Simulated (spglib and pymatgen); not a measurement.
## GdFe$_{4}$B in P6/mmm

Space group P6/mmm (No. 191); a = 5.0989 Å, b = 5.0989 Å, c = 7.0388 Å, α = 90.00°, β = 90.00°, γ = 120.00°

| atom | site | symmetry | x | y | z |
|---|---|---|---|---|---|
| Gd | 1a | 6/mmm | 0.0000 | 0.0000 | 0.0000 |
| Gd | 1b | 6/mmm | 0.0000 | 0.0000 | 0.5000 |
| Fe | 2c | -6m2 | 0.3333 | 0.6667 | 0.0000 |
| Fe | 6i | 2mm | 0.5000 | 0.5000 | 0.2852 |
| B | 2d | -6m2 | 0.3333 | 0.6667 | 0.5000 |

How many optical modes are there at Γ, of which symmetry, and which show in IR and Raman spectra?

Point group 6/mmm, 12 atoms in the primitive cell, 36 modes. Γ = A1g + 3B1g + B2g + 2E1g + 3E2g + 5A2u + B1u + B2u + 6E1u + E2u. Acoustic: A2u + E1u. IR active: 4A2u + 5E1u. Raman active: A1g + 2E1g + 3E2g. Silent: 3B1g + B2g + B1u + B2u + E2u. (Labels as in phonopy's character tables, standard setting.)

Can this crystal be polar, piezoelectric or chiral, and how many independent tensor components has it?


```
Item                                                                                   Result
------------------------  -------------------------------------------------------------------
Point group                                                                             6/mmm
Centre of inversion                                                                       yes
Chiral (Sohncke) group                                                                     no
Spontaneous polarisation                                                            forbidden
Dielectric tensor                                       2 independent; non-zero ε11, ε22, ε33
Piezoelectric tensor                                                                 all zero
Elastic tensor            5 independent; non-zero C11, C12, C13, C22, C23, C33, C44, C55, C66
```

(Cartesian frame: a along x, b in the xy plane; Voigt indices.)

The structure is the DFT-relaxed one (GGA, GGA+U or r2SCAN) of Materials Project entry mp-1102349. (spglib and pymatgen; tolerance 0.01 Å.)
